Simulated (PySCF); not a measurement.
# Worked example: oscillator strength and radiative lifetime

Ga(F)2(Me)(OH2) (CH5F2GaO), SMILES O.[CH3][Ga]([F])[F] (of its parts, which are bonded in the computed structure), neutral, multiplicity 1.

Geometry: B3LYP-D3(BJ)/def2-SVP. The structure was generated by enumeration; whether it is a known compound was not checked.

TDA-PBE/def2-SVPD (PySCF) puts the first singlet state with f over 0.02 at 6.46 eV (vertical), with the transition dipole (-0.894, 0.082, 0.000) in atomic units.

### Question
Find the oscillator strength, the wavelength and the radiative lifetime that this transition would have in vacuum if emission retraced absorption.

### Answer

|μ|² = 0.8060 au, so |μ| = 2.28 D. ΔE = 6.46/27.211 = 0.2374 hartree. f = (2/3) ΔE |μ|² = 0.128 (the program prints 0.127).
λ = 1239.84/6.46 = 192 nm; ν = 52103 cm⁻¹.
Einstein's coefficient A = 0.6670 ν² f s⁻¹ (ν in cm⁻¹) = 2.3e8 s⁻¹, so τ = 1/A = 4.3 ns. This state is S1. The figure is the radiative limit of this one transition; relaxation, internal conversion, crossing to triplets and a medium change what is measured.
